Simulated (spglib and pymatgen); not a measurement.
```cif
data_Br18In6Sn6
_chemical_formula_sum 'In6 Sn6 Br18'
_space_group_name_H-M_alt 'R3c :H'
_space_group_IT_number 161
_space_group_name_Hall 'R 3 -2"c'
_cell_length_a 8.17832
_cell_length_b 8.17832
_cell_length_c 20.33027
_cell_angle_alpha 90.000
_cell_angle_beta 90.000
_cell_angle_gamma 120.000
loop_
_atom_site_label
_atom_site_type_symbol
_atom_site_symmetry_multiplicity
_atom_site_Wyckoff_symbol
_atom_site_fract_x
_atom_site_fract_y
_atom_site_fract_z
_atom_site_occupancy
In1 In 6 a 0.00000 0.00000 0.20584 1
Sn1 Sn 6 a 0.00000 0.00000 0.00271 1
Br1 Br 18 b 0.05379 0.30389 0.08765 1
```

Task: How many optical modes are there at Γ, of which symmetry, and which show in IR and Raman spectra?

Result: Point group 3m, 10 atoms in the primitive cell, 30 modes. Γ = 5A1 + 5A2 + 10E. Acoustic: A1 + E. IR active: 4A1 + 9E. Raman active: 4A1 + 9E. Silent: 5A2. (Labels as in phonopy's character tables, standard setting.)

Coordinates from mp-998555 of the Materials Project (computed, not measured). Analysis: spglib and pymatgen, 0.01 Å.
